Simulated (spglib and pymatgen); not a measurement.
The cell below is in an arbitrary setting: basis, origin, orientation and order of atoms are not standard.

```cif
data_CdCu2GeSe4
_chemical_formula_sum 'Cd1 Cu2 Ge1 Se4'
_space_group_name_H-M_alt 'P 1'
_space_group_IT_number 1
_cell_length_a 6.96967
_cell_length_b 5.83439
_cell_length_c 8.25107
_cell_angle_alpha 45.000
_cell_angle_beta 90.000
_cell_angle_gamma 114.743
loop_
_space_group_symop_operation_xyz
  'x, y, z'
loop_
_atom_site_label
_atom_site_type_symbol
_atom_site_fract_x
_atom_site_fract_y
_atom_site_fract_z
_atom_site_occupancy
Cd1 Cd 0.68043 0.61284 0.32559 1
Cu1 Cu 0.18043 0.61284 0.07559 1
Cu2 Cu 0.18043 0.61284 0.57559 1
Ge1 Ge 0.68043 0.61284 0.82559 1
Se1 Se 0.95273 0.88514 0.45790 1
Se2 Se 0.40813 0.87746 0.19328 1
Se3 Se 0.40813 0.80362 0.73020 1
Se4 Se 0.95273 0.88514 0.92098 1
```

Problem. Reduce this cell to its standard setting and name the space group.

Solution. Tetragonal, point group -42m, Pearson symbol tI16; the primitive cell holds 8 atoms. Sites, in one of the equivalent choices of origin:

Space group I-42m (No. 121); a = b = 5.834 Å, c = 11.235 Å, α = β = γ = 90.00°

| atom | site | symmetry | x | y | z |
|---|---|---|---|---|---|
| Cd | 2a | -42m | 0.0000 | 0.0000 | 0.0000 |
| Cu | 4d | -4.. | 0.0000 | 0.5000 | 0.2500 |
| Ge | 2b | -42m | 0.0000 | 0.0000 | 0.5000 |
| Se | 8i | ..m | 0.2315 | 0.2315 | 0.3638 |

The structure is the DFT-relaxed one (GGA, GGA+U or r2SCAN) of Materials Project entry mp-10967. Analysis: spglib and pymatgen, 0.01 Å.
